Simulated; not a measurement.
**Li2VP2HO8: paramagnetic NMR shifts**

Aim: the shifts that the unpaired electrons of V give to the NMR lines of 7Li, 31P and 1H in Li2VP2HO8 at 298 K.

Main program and level: unnamed code; DFT, r2SCAN, plane-wave PAW, default files (PAW set soft_2), collinear spin, scalar-relativistic.

### 1. The starting structure

The cell holds 28 atoms: 2 V, 4 P, 16 O, 4 Li and 2 H. Cell: a = 4.840 Å, b = 8.135 Å, c = 8.685 Å, α = 97.6°, β = 102.1°, γ = 105.5°.

The cell is a computed entry of the Materials Project; it need not be the form that is stable at ambient conditions. The atoms were relaxed beforehand at this level of theory at fixed cell, with all moments parallel.

### 2. The ferromagnetic state

The hyperfine field is read from the state with all V moments parallel, which stands for the saturated paramagnet.

File input.yaml:

```yaml
crystal:
  lattice:
    - [4.8404964291, 0.0, 0.0]
    - [-2.1761682583, 7.8381723683, 0.0]
    - [-1.8231065655, -1.6950722594, 8.3207414501]
  atoms:
    - { symbol: V, position: [0.6027198157, 0.8169980714, 0.7867991019], spin: 2.0 }
    - { symbol: V, position: [0.3972801843, 0.1830019286, 0.2132008981], spin: 2.0 }
    - { symbol: P, position: [0.9157446237, 0.7560143666, 0.5790484004] }
    - { symbol: P, position: [0.0842553763, 0.2439856334, 0.4209515996] }
    - { symbol: P, position: [0.1625883254, 0.7696700944, 0.0574391932] }
    - { symbol: P, position: [0.8374116746, 0.2303299056, 0.9425608068] }
    - { symbol: O, position: [0.7284117963, 0.6206609844, 0.6564950652] }
    - { symbol: O, position: [0.2715882037, 0.3793390156, 0.3435049348] }
    - { symbol: O, position: [0.2674693773, 0.6846194211, 0.9090648093] }
    - { symbol: O, position: [0.7325306227, 0.3153805789, 0.0909351907] }
    - { symbol: O, position: [0.7636821764, 0.7403823731, 0.4050730448] }
    - { symbol: O, position: [0.2363178236, 0.2596176269, 0.5949269552] }
    - { symbol: O, position: [0.1159231826, 0.641403581, 0.1668080036] }
    - { symbol: O, position: [0.8840768174, 0.358596419, 0.8331919964] }
    - { symbol: O, position: [0.2396807753, 0.7514266135, 0.5996128887] }
    - { symbol: O, position: [0.7603192247, 0.2485733865, 0.4003871113] }
    - { symbol: O, position: [0.8735508002, 0.8100682277, 0.9905505253] }
    - { symbol: O, position: [0.1264491998, 0.1899317723, 0.0094494747] }
    - { symbol: O, position: [0.907392563, 0.9264101204, 0.6864896553] }
    - { symbol: O, position: [0.092607437, 0.0735898796, 0.3135103447] }
    - { symbol: O, position: [0.4202410324, 0.935866124, 0.1363662848] }
    - { symbol: O, position: [0.5797589676, 0.064133876, 0.8636337152] }
    - { symbol: Li, position: [0.338343032, 0.6273088214, 0.3769794186] }
    - { symbol: Li, position: [0.661656968, 0.3726911786, 0.6230205814] }
    - { symbol: Li, position: [0.7776664056, 0.8623156704, 0.2337456036] }
    - { symbol: Li, position: [0.2223335944, 0.1376843296, 0.7662543964] }
    - { symbol: H, position: [0.1392016189, 0.5607415249, 0.8678216936] }
    - { symbol: H, position: [0.8607983811, 0.4392584751, 0.1321783064] }
magnetization:
  spin_polarized: true
kpoints:
  mp_grid: { grid: [5, 3, 3] }
scf:
  lower_state_search: "off"
  occupations: { method: fermi_dirac, width: 0.02 }
hamiltonian:
  xc: r2scan
output:
  efg:
    contact_densities: true
    quadrupole_moments_barn: { V: -0.052, O: -0.02558, Li: -0.0401, H: 0.00285783 }
  forces: false
  write_density: true
  write_potential: true
  elf: true
  volumetric_format: npy
```

Launch:

```sh
dft run input.yaml --threads 4 --pin off --max-ram 16384MiB --backend cpu --events-out ev --progress --plain --runs-dir out
```

Numbers of over 12 decimals in the logs are rounded to 6 here.

What it wrote:

```text
[a pick of lines, long numbers rounded; other set-up, energy and force rows are left out]
Functional definition: r2SCAN
Crystal: 28 atoms, lattice volume = 315.694 Å³
Basis set: ecut = 500 eV, 8023 PW (Γ), exchange–correlation on 144×240×256 points (64 copies of the dense FFT grid, shifted against one another)
Symmetry: 2 space group operations
Magnetic group: BNS 2.4 (UNI 4), of the structure as read, at distance tolerance 6.8e-5 Å
k-points: 23 of 45
Functional: x = r2scan, c = r2scan; τ floored in thin density (d = 2e-4 eV/Å³)
SCF iter   1: F=-18778.575002 eV  HF=-18855.386158 eV  |F-HF|=7.68e1  |Δ(HF+E_count)|=         —  Δρ=8.67e-2 (↑8.67e-2 ↓5.79e-2)  dr2=9.28e1  dr2_τ=1.02e0  dr2_m=1.34e0  M=4.445 μB ∫|m|=6.135 μB  β_m=1.00  ethr=3.10e-3  ⟨swp⟩=6.8  Hψ=22817  notcnv=0  defer=230
preconditioner: auto → Kerker (q_TF=auto, 2.426 Å⁻¹)  [metal: Δε(μ)=0.005 eV  Ē_g=15.873 eV  σ=0.020 eV  W_gap=0.06  n_scr=72 (ndim 8)  ℏωp=24.0 eV  f_vac=0.044  D(μ)=20.02/eV (n_scr^D=214)]
SCF iter   2: F=-18837.541387 eV  HF=-18846.055024 eV  |F-HF|=8.51e0  |Δ(HF+E_count)|=    9.33e0  Δρ=4.17e-2 (↑4.17e-2 ↓3.50e-2)  dr2=1.85e1  dr2_τ=2.25e-1  dr2_m=4.69e-1  M=4.000 μB ∫|m|=4.716 μB  β_m=0.30  ethr=3.10e-3  ⟨swp⟩=3.5  Hψ=10400  notcnv=0  defer=1010  κ⁻¹=1.0e0(r=1)
preconditioner: auto → Resta (q_TF=auto, 2.426 Å⁻¹)  ε∞=3.2  [insulator: Δε(μ)=0.359 eV  Ē_g=16.298 eV  σ=0.020 eV  W_gap=1.00  n_scr=72 (ndim 8)  ℏωp=24.0 eV  f_vac=0.044  D(μ)=0.01/eV (n_scr^D=0)  ε∞_Penn≈3.2]
SCF iter   3: F=-18842.556045 eV  HF=-18844.368301 eV  |F-HF|=1.81e0  |Δ(HF+E_count)|=    1.69e0  Δρ=2.46e-2 (↑2.46e-2 ↓2.11e-2)  dr2=6.49e0  dr2_τ=8.06e-2  dr2_m=2.42e-1  M=4.000 μB ∫|m|=4.694 μB  β_m=0.30  ethr=3.10e-3  ⟨swp⟩=2.8  Hψ=8190  notcnv=0  defer=1010  κ⁻¹=8.0e-2(r=2)
SCF iter   4: F=-18844.338039 eV  HF=-18844.282500 eV  |F-HF|=5.55e-2  |Δ(HF+E_count)|=   8.58e-2  Δρ=1.44e-2 (↑1.44e-2 ↓1.33e-2)  dr2=1.42e0  dr2_τ=3.89e-2  dr2_m=1.52e-1  M=4.000 μB ∫|m|=4.589 μB  β_m=0.30  ethr=3.10e-3  ⟨swp⟩=2.8  Hψ=7569  notcnv=0  defer=1104  κ⁻¹=2.2e-3(r=3)
SCF iter   5: F=-18844.694053 eV  HF=-18844.560335 eV  |F-HF|=1.34e-1  |Δ(HF+E_count)|=   2.78e-1  Δρ=8.74e-3 (↑8.74e-3 ↓4.96e-3)  dr2=1.98e-1  dr2_τ=7.00e-3  dr2_m=1.08e-1  M=4.000 μB ∫|m|=4.468 μB  β_m=0.30  ethr=9.13e-4  ⟨swp⟩=3.5  Hψ=8564  notcnv=0  defer=1100  κ⁻¹=1.7e-4(r=4)
SCF iter   6: F=-18844.756590 eV  HF=-18844.664391 eV  |F-HF|=9.22e-2  |Δ(HF+E_count)|=   1.04e-1  Δρ=5.29e-3 (↑5.29e-3 ↓4.27e-3)  dr2=5.18e-2  dr2_τ=2.02e-3  dr2_m=5.54e-2  M=4.000 μB ∫|m|=4.444 μB  β_m=0.30  ethr=1.27e-4  ⟨swp⟩=3.0  Hψ=8234  notcnv=0  defer=1100  κ⁻¹=6.4e-5(r=5)
SCF iter   7: F=-18844.774685 eV  HF=-18844.720006 eV  |F-HF|=5.47e-2  |Δ(HF+E_count)|=   5.56e-2  Δρ=3.53e-3 (↑2.90e-3 ↓3.53e-3)  dr2=7.44e-3  dr2_τ=1.05e-3  dr2_m=2.86e-2  M=4.000 μB ∫|m|=4.430 μB  β_m=0.30  ethr=3.32e-5  ⟨swp⟩=3.7  Hψ=8956  notcnv=0  defer=1100  κ⁻¹=1.8e-5(r=6)
SCF iter   8: F=-18844.779727 eV  HF=-18844.750458 eV  |F-HF|=2.93e-2  |Δ(HF+E_count)|=   3.05e-2  Δρ=2.61e-3 (↑2.36e-3 ↓2.61e-3)  dr2=1.18e-3  dr2_τ=5.16e-4  dr2_m=1.76e-2  M=4.000 μB ∫|m|=4.405 μB  β_m=1.20  ethr=4.77e-6  ⟨swp⟩=3.0  Hψ=8096  notcnv=0  defer=1100
SCF iter   9: F=-18844.783574 eV  HF=-18844.771957 eV  |F-HF|=1.16e-2  |Δ(HF+E_count)|=   2.15e-2  Δρ=3.57e-4 (↑3.57e-4 ↓2.70e-4)  dr2=7.13e-4  dr2_τ=3.93e-5  dr2_m=1.12e-4  M=4.000 μB ∫|m|=4.360 μB  β_m=1.20  ethr=7.59e-7  ⟨swp⟩=3.5  Hψ=10657  notcnv=0  defer=1100  κ⁻¹=1.0e0(r=1)
SCF iter  10: F=-18844.784196 eV  HF=-18844.777911 eV  |F-HF|=6.29e-3  |Δ(HF+E_count)|=   5.95e-3  Δρ=2.35e-4 (↑2.35e-4 ↓2.06e-4)  dr2=4.39e-4  dr2_τ=8.55e-6  dr2_m=1.76e-5  M=4.000 μB ∫|m|=4.346 μB  β_m=1.20  ethr=4.57e-7  ⟨swp⟩=2.6  Hψ=7861  notcnv=0  defer=1100  κ⁻¹=1.0e-2(r=2)
SCF iter  11: F=-18844.784603 eV  HF=-18844.782386 eV  |F-HF|=2.22e-3  |Δ(HF+E_count)|=   4.48e-3  Δρ=1.60e-4 (↑1.60e-4 ↓1.53e-4)  dr2=2.28e-4  dr2_τ=3.34e-6  dr2_m=4.22e-6  M=4.000 μB ∫|m|=4.333 μB  β_m=1.20  ethr=2.82e-7  ⟨swp⟩=3.0  Hψ=8031  notcnv=0  defer=1100  κ⁻¹=2.0e-3(r=3)
SCF iter  12: F=-18844.784844 eV  HF=-18844.784721 eV  |F-HF|=1.23e-4  |Δ(HF+E_count)|=   2.34e-3  Δρ=8.27e-5 (↑8.27e-5 ↓6.91e-5)  dr2=3.67e-5  dr2_τ=6.60e-7  dr2_m=6.96e-7  M=4.000 μB ∫|m|=4.313 μB  β_m=1.20  ethr=1.46e-7  ⟨swp⟩=3.2  Hψ=8198  notcnv=0  defer=1100  κ⁻¹=4.6e-4(r=4)
SCF iter  13: F=-18844.785006 eV  HF=-18844.784830 eV  |F-HF|=1.76e-4  |Δ(HF+E_count)|=   1.09e-4  Δρ=6.87e-5 (↑6.87e-5 ↓5.55e-5)  dr2=1.93e-5  dr2_τ=3.85e-7  dr2_m=5.23e-7  M=4.000 μB ∫|m|=4.311 μB  β_m=1.20  ethr=2.35e-8  ⟨swp⟩=2.0  Hψ=7996  notcnv=0  defer=1100  κ⁻¹=1.6e-4(r=5)
SCF iter  14: F=-18844.785026 eV  HF=-18844.785005 eV  |F-HF|=2.13e-5  |Δ(HF+E_count)|=   1.75e-4  Δρ=4.34e-5 (↑4.34e-5 ↓3.19e-5)  dr2=6.37e-6  dr2_τ=1.11e-7  dr2_m=1.79e-7  M=4.000 μB ∫|m|=4.313 μB  β_m=1.20  ethr=1.24e-8  ⟨swp⟩=2.1  Hψ=7469  notcnv=0  defer=1100  κ⁻¹=4.8e-5(r=6)
SCF iter  15: F=-18844.785032 eV  HF=-18844.785028 eV  |F-HF|=4.08e-6  |Δ(HF+E_count)|=   2.29e-5  Δρ=2.70e-5 (↑2.70e-5 ↓1.93e-5)  dr2=2.32e-6  dr2_τ=4.61e-8  dr2_m=5.93e-8  M=4.000 μB ∫|m|=4.314 μB  β_m=1.20  ethr=4.08e-9  ⟨swp⟩=2.5  Hψ=7618  notcnv=0  defer=1100  κ⁻¹=2.2e-5(r=7)
[...]
atom  10  O  V_zz =   -13.049793   η = 0.6460   by run symmetry: allowed   C_q = +8.0716 MHz
            electrostatic potential = -617.786497 V   contact ρ = 2149.658912 e/Å³   contact ρ_s (e/Å³): all electrons +0.001387, valence -0.003226
  atom  11  O  V_zz =    +8.403601   η = 0.0603   by run symmetry: allowed   C_q = -5.1978 MHz
            electrostatic potential = -620.027078 V   contact ρ = 2150.954069 e/Å³   contact ρ_s (e/Å³): all electrons +0.002736, valence -0.006727
  atom  12  O  V_zz =    +8.403601   η = 0.0603   by run symmetry: allowed   C_q = -5.1978 MHz
            electrostatic potential = -620.027078 V   contact ρ = 2150.954069 e/Å³   contact ρ_s (e/Å³): all electrons +0.002736, valence -0.006727
  atom  13  O  V_zz =    +8.363344   η = 0.1593   by run symmetry: allowed   C_q = -5.1729 MHz
            electrostatic potential = -619.687035 V   contact ρ = 2151.395825 e/Å³   contact ρ_s (e/Å³): all electrons +0.009124, valence +0.005680
  atom  14  O  V_zz =    +8.363344   η = 0.1593   by run symmetry: allowed   C_q = -5.1729 MHz
            electrostatic potential = -619.687035 V   contact ρ = 2151.395825 e/Å³   contact ρ_s (e/Å³): all electrons +0.009124, valence +0.005680
  atom  15  O  V_zz =    +9.095204   η = 0.1243   by run symmetry: allowed   C_q = -5.6256 MHz
            electrostatic potential = -619.109026 V   contact ρ = 2150.946617 e/Å³   contact ρ_s (e/Å³): all electrons -0.041224, valence -0.052392
  atom  16  O  V_zz =    +9.095204   η = 0.1243   by run symmetry: allowed   C_q = -5.6256 MHz
            electrostatic potential = -619.109026 V   contact ρ = 2150.946617 e/Å³   contact ρ_s (e/Å³): all electrons -0.041224, valence -0.052392
  atom  17  O  V_zz =    +9.379444   η = 0.2752   by run symmetry: allowed   C_q = -5.8014 MHz
            electrostatic potential = -619.061767 V   contact ρ = 2150.805350 e/Å³   contact ρ_s (e/Å³): all electrons +0.006125, valence -0.008832
  atom  18  O  V_zz =    +9.379444   η = 0.2752   by run symmetry: allowed   C_q = -5.8014 MHz
            electrostatic potential = -619.061767 V   contact ρ = 2150.805350 e/Å³   contact ρ_s (e/Å³): all electrons +0.006125, valence -0.008832
  atom  19  O  V_zz =    +6.953818   η = 0.5727   by run symmetry: allowed   C_q = -4.3011 MHz
            electrostatic potential = -619.172237 V   contact ρ = 2151.524145 e/Å³   contact ρ_s (e/Å³): all electrons -0.000963, valence -0.039517
  atom  20  O  V_zz =    +6.953818   η = 0.5727   by run symmetry: allowed   C_q = -4.3011 MHz
            electrostatic potential = -619.172237 V   contact ρ = 2151.524145 e/Å³   contact ρ_s (e/Å³): all electrons -0.000963, valence -0.039517
  atom  21  O  V_zz =    +9.383038   η = 0.4385   by run symmetry: allowed   C_q = -5.8036 MHz
            electrostatic potential = -619.143699 V   contact ρ = 2150.755580 e/Å³   contact ρ_s (e/Å³): all electrons +0.021179, valence +0.043720
  atom  22  O  V_zz =    +9.383038   η = 0.4385   by run symmetry: allowed   C_q = -5.8036 MHz
            electrostatic potential = -619.143699 V   contact ρ = 2150.755580 e/Å³   contact ρ_s (e/Å³): all electrons +0.021179, valence +0.043720
  atom  23  Li V_zz =    +0.079028   η = 0.2523   by run symmetry: allowed   C_q = -0.0766 MHz
            electrostatic potential = -168.622730 V   contact ρ = 94.064791 e/Å³   contact ρ_s (e/Å³): all electrons +0.003622, valence +0.003379
  atom  24  Li V_zz =    +0.079028   η = 0.2523   by run symmetry: allowed   C_q = -0.0766 MHz
            electrostatic potential = -168.622730 V   contact ρ = 94.064791 e/Å³   contact ρ_s (e/Å³): all electrons +0.003622, valence +0.003379
  atom  25  Li V_zz =    -0.194183   η = 0.7635   by run symmetry: allowed   C_q = +0.1883 MHz
            electrostatic potential = -168.320790 V   contact ρ = 94.077906 e/Å³   contact ρ_s (e/Å³): all electrons +0.005724, valence +0.005374
  atom  26  Li V_zz =    -0.194183   η = 0.7635   by run symmetry: allowed   C_q = +0.1883 MHz
            electrostatic potential = -168.320790 V   contact ρ = 94.077906 e/Å³   contact ρ_s (e/Å³): all electrons +0.005724, valence +0.005374
  atom  27  H  V_zz =    +2.696834   η = 0.1559   by run symmetry: allowed   C_q = +0.1864 MHz
            electrostatic potential = -35.849977 V   contact ρ = 2.587535 e/Å³   contact ρ_s (e/Å³): all electrons +0.006748, valence +0.006841
  atom  28  H  V_zz =    +2.696834   η = 0.1559   by run symmetry: allowed   C_q = +0.1864 MHz
            electrostatic potential = -35.849977 V   contact ρ = 2.587535 e/Å³   contact ρ_s (e/Å³): all electrons +0.006748, valence +0.006841
--- Band table (eV; the first three rows and the last of 46) ---
  k-point 0 ↑: bands = ["-63.0398", "-63.0398", "-40.8345", "-40.8345", "-40.5194", "-40.5188", "-35.8872", "-35.8872", "-35.8254", "-35.8250", "-35.7284", "-35.7281", "-19.0788", "-18.8518", "-18.1723", "-18.1360", "-17.1256", "-17.0234", "-16.0420", "-16.0074", "-15.8642", "-15.8583", "-15.7832", "-15.6871", "-15.4803", "-15.4709", "-15.3413", "-15.3015", "-6.1223", "-5.6483", "-4.6050", "-4.5247", "-4.2789", "-3.9 [...]
  k-point 1 ↑: bands = ["-63.0398", "-63.0398", "-40.8345", "-40.8345", "-40.5194", "-40.5188", "-35.8872", "-35.8871", "-35.8254", "-35.8250", "-35.7284", "-35.7281", "-19.0767", "-18.8513", "-18.1920", "-18.1227", "-17.1218", "-17.0236", "-16.0420", "-16.0050", "-15.8637", "-15.8596", "-15.7729", "-15.6851", "-15.4834", "-15.4737", "-15.3427", "-15.3083", "-6.1183", "-5.6482", "-4.6213", "-4.4799", "-4.3174", "-3.9 [...]
  k-point 2 ↑: bands = ["-63.0398", "-63.0398", "-40.8345", "-40.8345", "-40.5194", "-40.5188", "-35.8872", "-35.8871", "-35.8254", "-35.8250", "-35.7284", "-35.7281", "-19.0371", "-18.9016", "-18.1663", "-18.1397", "-17.1641", "-16.9722", "-16.0397", "-16.0076", "-15.8676", "-15.8602", "-15.7655", "-15.7058", "-15.4987", "-15.4508", "-15.3363", "-15.3097", "-6.1319", "-5.6333", "-4.6207", "-4.5208", "-4.4106", "-3.8 [...]
  k-point 22 ↓: bands = ["-60.7882", "-60.7882", "-40.8333", "-40.8333", "-40.5186", "-40.5179", "-33.9169", "-33.9169", "-33.7439", "-33.7435", "-32.8357", "-32.8353", "-18.9842", "-18.8027", "-18.1073", "-18.0611", "-17.2156", "-17.0205", "-16.1634", "-16.0466", "-15.9734", "-15.9245", "-15.7101", "-15.6865", "-15.5293", "-15.5049", "-15.3202", "-15.2905", "-6.1046", "-5.6864", "-4.3961", "-4.3868", "-3.9760", "-3. [...]
[key lines of the parts left out:]
SCF converged after 19 iterations
Magnetization: 4.0000 μB (80.0000 up, 76.0000 down)
Free energy (F): -18844.785036 eV
Fermi energy:    5.252990 eV
```

Elapsed: 65 s, on 4 threads of AMD EPYC 9R14 (Zen 4), shared host; peak memory 2.7 GiB; 4.1 min of CPU time.

The cell holds 4.00 μB on 2 V, so S = 1.00. The contact field is B = (2μ₀/3) μB ρ_s, 7.769 T for 1 e/Å³, and A_iso = γB/(2πS) sums over all ions. The valence part leaves out the polarisation of the shells that the files keep in the core (H has none; for Li and Na most or all inner electrons count as valence):

| site | atom | atoms in cell | links to V | field (T) | valence part (T) | A_iso (MHz) |
| --- | --- | --- | --- | --- | --- | --- |
| Li(1) | 23 | 2 | 2 V through links of 110° (1) and 140° (1) | 0.0281 | 0.0263 | 0.466 |
| Li(2) | 25 | 2 | 3 V through links of 121 to 129° (3) | 0.0445 | 0.0418 | 0.736 |
| P(1) | 3 | 2 | 2 V through links of 92 to 98° (2) and 135° (1) | 2.86 | 2.77 | 49.4 |
| P(2) | 5 | 2 | 3 V through links of 128° (2) and 142° (1) | 1.92 | 1.84 | 33.2 |
| H | 27 | 2 | 1 V through links of 122° (1) | 0.0524 | 0.0532 | 2.23 |
| O(1) | 7 | 2 | bonded to 1 V at 2.13 Å | 0.0588 | 0.212 | -0.340 |
| O(2) | 9 | 2 | bonded to 1 V at 2.24 Å | 0.0108 | -0.0251 | -0.0622 |
| O(3) | 11 | 2 | no V within 3.2 Å | 0.0213 | -0.0523 | -0.123 |
| O(4) | 13 | 2 | no V within 3.2 Å | 0.0709 | 0.0441 | -0.409 |
| O(5) | 15 | 2 | bonded to 1 V at 2.02 Å | -0.320 | -0.407 | 1.85 |
| O(6) | 17 | 2 | bonded to 1 V at 1.99 Å | 0.0476 | -0.0686 | -0.275 |
| O(7) | 19 | 2 | bonded to 1 V at 1.94 Å | -0.00748 | -0.307 | 0.0432 |
| O(8) | 21 | 2 | bonded to 1 V at 2.07 Å | 0.165 | 0.340 | -0.950 |

Spin density in the bc plane at fractional x = 0.126, with atoms of P and O and H within 0.2 Å of it.

Ten even steps from '_' (-0.059 e/Å³) to '@' (0.030 e/Å³), each cell a mean:
```
****##@@%%++**********************####********
******####************************************
**********************************************
**********************************************
**********************************************
**********************************************
**********************************************
**********************************************
**********************************######******
************************************####******
**********************************++**********
**********************************************
**********************************************
********##************************************
******####************************************
**++++********##******************************
**--__==********####**************************
**==--**####**********************************
****##%%@@%%##********************************
######%%@@%%##********************************
########%%##**********************************
######****************************************
******++--++**********************************
********++++**********************####********
```
Columns run along b (8.1 Å), rows up along c (8.7 Å). Atoms in or near the plane, at fractional coordinates: P at (0.24, 0.42), P at (0.77, 0.06), O at (0.64, 0.17), O at (0.19, 0.01), O at (0.07, 0.31), H at (0.56, 0.87).

(Part 1 of 2 ends here.)

[Logs are printed without paths, hosts, clocks, repeated set-up lines and the standing remarks that a program may print on its own settings, such as how far it seeks lower states.]

[Hosts, paths, dates, database ids (printed as entryN), source tags and the programs' standing remarks are cut or masked in the printed files.]
